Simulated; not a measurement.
Si, cell Si64, held well above this temperature first, below the measured melting point of 1687 K (tabulated, unchecked) (supercooled) [in the run: it was liquid; mean temperature 1563 K (target 1520 K); density 2.44 g/cm³; one k-point, which a denser mesh shifts by 0.1 GPa in pressure and 0.11 eV/Å in forces].  Bonds are counted up to Si-Si 3.06 Å.

Q: What distribution of Si-Si-Si angles does the program with r2SCAN give?

A: mean 101°, standard deviation 30°.
```
angle (°) | p (1/°)
      1.5 |  0.0000
      4.5 |  0.0000
      7.5 |  0.0000
     10.5 |  0.0000
     13.5 |  0.0000
     16.5 |  0.0000
     19.5 |  0.0000
     22.5 |  0.0000
     25.5 |  0.0000
     28.5 |  0.0000
     31.5 |  0.0000
     34.5 |  0.0000
     37.5 |  0.0000
     40.5 |  0.0000
     43.5 | # 0.0006
     46.5 | ###### 0.0028
     49.5 | ############## 0.0060
     52.5 | #################### 0.0087
     55.5 | ##################### 0.0090
     58.5 | #################### 0.0086
     61.5 | ################## 0.0077
     64.5 | ################# 0.0075
     67.5 | ################ 0.0070
     70.5 | ################# 0.0075
     73.5 | ################### 0.0080
     76.5 | #################### 0.0088
     79.5 | ###################### 0.0094
     82.5 | ######################### 0.0107
     85.5 | ########################## 0.0113
     88.5 | ############################ 0.0121
     91.5 | ############################ 0.0121
     94.5 | ############################## 0.0128
     97.5 | ############################## 0.0129
    100.5 | ############################## 0.0128
    103.5 | ############################# 0.0126
    106.5 | ############################ 0.0121
    109.5 | ############################ 0.0119
    112.5 | ######################### 0.0107
    115.5 | ######################## 0.0103
    118.5 | ####################### 0.0100
    121.5 | #################### 0.0088
    124.5 | #################### 0.0085
    127.5 | ################## 0.0078
    130.5 | ################# 0.0074
    133.5 | ############### 0.0066
    136.5 | ############### 0.0063
    139.5 | ############## 0.0058
    142.5 | ############ 0.0052
    145.5 | ############ 0.0051
    148.5 | ########### 0.0046
    151.5 | ########## 0.0041
    154.5 | ######### 0.0039
    157.5 | ######## 0.0036
    160.5 | ####### 0.0030
    163.5 | ###### 0.0026
    166.5 | ##### 0.0023
    169.5 | #### 0.0017
    172.5 | ### 0.0013
    175.5 | ## 0.0008
    178.5 | # 0.0003
```
